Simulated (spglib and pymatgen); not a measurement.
Input:

```cif
data_Er11La4S22
_chemical_formula_sum 'La4 Er11 S22'
_space_group_name_H-M_alt 'P 1'
_space_group_IT_number 1
_cell_length_a 19.72780
_cell_length_b 19.72780
_cell_length_c 11.36875
_cell_angle_alpha 91.390
_cell_angle_beta 91.390
_cell_angle_gamma 11.538
loop_
_space_group_symop_operation_xyz
  'x, y, z'
loop_
_atom_site_label
_atom_site_type_symbol
_atom_site_fract_x
_atom_site_fract_y
_atom_site_fract_z
_atom_site_occupancy
La1 La 0.10400 0.10400 0.01220 1
La2 La 0.89600 0.89600 0.98780 1
La3 La 0.36710 0.36710 0.34730 1
La4 La 0.63290 0.63290 0.65270 1
Er1 Er 0.79790 0.79790 0.05810 1
Er2 Er 0.20210 0.20210 0.94190 1
Er3 Er 0.46200 0.46200 0.27120 1
Er4 Er 0.53800 0.53800 0.72880 1
Er5 Er 0.65760 0.65760 0.30160 1
Er6 Er 0.34240 0.34240 0.69840 1
Er7 Er 0.26390 0.26390 0.35200 1
Er8 Er 0.73610 0.73610 0.64800 1
Er9 Er 0.06930 0.06930 0.36040 1
Er10 Er 0.93070 0.93070 0.63960 1
Er11 Er 0.00000 0.00000 0.00000 1
S1 S 0.08690 0.08690 0.75180 1
S2 S 0.91310 0.91310 0.24820 1
S3 S 0.18920 0.18920 0.69210 1
S4 S 0.81080 0.81080 0.30790 1
S5 S 0.28000 0.28000 0.59000 1
S6 S 0.72000 0.72000 0.41000 1
S7 S 0.44580 0.44580 0.49550 1
S8 S 0.55420 0.55420 0.50450 1
S9 S 0.13440 0.13440 0.45230 1
S10 S 0.86560 0.86560 0.54770 1
S11 S 0.59290 0.59290 0.21340 1
S12 S 0.40710 0.40710 0.78660 1
S13 S 0.45360 0.45360 0.03170 1
S14 S 0.54640 0.54640 0.96830 1
S15 S 0.35030 0.35030 0.09120 1
S16 S 0.64970 0.64970 0.90880 1
S17 S 0.16860 0.16860 0.15220 1
S18 S 0.83140 0.83140 0.84780 1
S19 S 0.00770 0.00770 0.23890 1
S20 S 0.99230 0.99230 0.76110 1
S21 S 0.25530 0.25530 0.11900 1
S22 S 0.74470 0.74470 0.88100 1
```

Q: What is the symmetry of this crystal? Give space group, standard cell and sites.

A: Monoclinic, point group 2/m, Pearson symbol mS74; the primitive cell holds 37 atoms. Sites, in one of the equivalent choices of origin:

Space group C2/m (No. 12); a = 39.2558 Å, b = 3.9661 Å, c = 11.3687 Å, α = 90.00°, β = 91.40°, γ = 90.00°

```csv
atom,site,symmetry,x,y,z
La,4i,m,0.1040,0.0000,0.0122
La,4i,m,0.3671,0.0000,0.3473
Er,4i,m,0.2979,0.5000,0.0581
Er,4i,m,0.4620,0.0000,0.2712
Er,4i,m,0.1576,0.5000,0.3016
Er,4i,m,0.2639,0.0000,0.3520
Er,4i,m,0.0693,0.0000,0.3604
Er,2a,2/m,0.0000,0.0000,0.0000
S,4i,m,0.0869,0.0000,0.7518
S,4i,m,0.1892,0.0000,0.6921
S,4i,m,0.2800,0.0000,0.5900
S,4i,m,0.4458,0.0000,0.4955
S,4i,m,0.1344,0.0000,0.4523
S,4i,m,0.0929,0.5000,0.2134
S,4i,m,0.4536,0.0000,0.0317
S,4i,m,0.3503,0.0000,0.0912
S,4i,m,0.1686,0.0000,0.1522
S,4i,m,0.0077,0.0000,0.2389
S,4i,m,0.2553,0.0000,0.1190
```

The structure is the DFT-relaxed one (GGA, GGA+U or r2SCAN) of Materials Project entry mp-1199854. Analysis: spglib and pymatgen, 0.01 Å.
